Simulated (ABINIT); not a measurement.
Converging the k-point mesh: PbS (I4mm, 2 atoms in the cell)

```xyz
2
Lattice="0.0000 2.9552 2.9552 2.9552 0.0000 2.9552 2.9552 2.9552 0.0000" Properties=species:S:1:pos:R:3 pbc="T T T"
Pb     0.0000     0.0000     0.0500
S      2.9552     2.9552     2.9552
```

Computed with PBEsol, norm-conserving pseudopotentials (PseudoDojo nc-sr-04 PBEsol standard) (plane waves; ABINIT).

Base settings: pseudos = [Pb.upf, S.upf]; ecut = 62 Ry; occopt = 3; tsmear = 0.02 eV; ngkpt = 4 4 4; nshiftk = 1; shiftk = 0 0 0; potentials = PseudoDojo nc-sr-04 PBEsol standard; nband = 15; kptopt = 1.

The second cell is the first with its lattice scaled by 0.98.

Only quantities that move along the ladder and can be compared are tabulated.

The count of work is k-points × plane waves × bands × iterations; it is no time. 

The starting cell has typed, rounded lattice constants, without a prior relaxation at this level. Its lattice was rescaled by up to half a per cent. One atom was moved a little off its site on purpose.

```tsv
ngkpt	free energy less the last step's (meV/atom)	energy of the compressed cell less the first (meV/atom)	pressure (GPa)	largest difference of a force vector from the last step's (eV/Å)	count of work / last
2 2 2	712.03	43.03	5.46	0.908	0.0082
3 3 3	-64.03	3.23	-1.46	0.017	0.021
4 4 4	5.51	12.79	-0.30	0.091	0.045
5 5 5	-8.03	12.85	-0.53	0.006	0.062
6 6 6	-1.66	14.07	-0.35	0.021	0.11
7 7 7	-1.60	14.70	-0.36	0.001	0.14
9 9 9	-0.47	15.25	-0.31	0.000	0.26
11 11 11	-0.15	15.49	-0.29	0.000	0.44
14 14 14	0.02	15.66	-0.28	0.001	0.84
15 15 15	0.00	15.65	-0.28	0.000	1.0
```

Coarsest ngkpt that holds the free energy within 2 meV/atom of the last step, with all finer ones: 6 6 6, at 0.11 of the last step's count of work; the step before is off by 8.0 meV/atom.

Coarsest ngkpt that holds the energy of the compressed cell less the first within 2 meV/atom of the last step, with all finer ones: 6 6 6, at 0.11 of the last step's count of work; the step before is off by 2.8 meV/atom.

Coarsest ngkpt that holds the pressure within 1 GPa of the last step, with all finer ones: 4 4 4, at 0.045 of the last step's count of work; the step before is off by 1.2 GPa.

The energy difference between the two cells stays within 1 meV/atom of the last step's from 7 7 7 on, the total only from 9 9 9 on: much of the error is common to both cells and cancels.

Two neighbours can agree and both be off: 4 4 4 and 5 5 5 differ by 0.06 meV/atom in the energy of the compressed cell less the first, yet lie about 2.8 meV/atom from the last step.
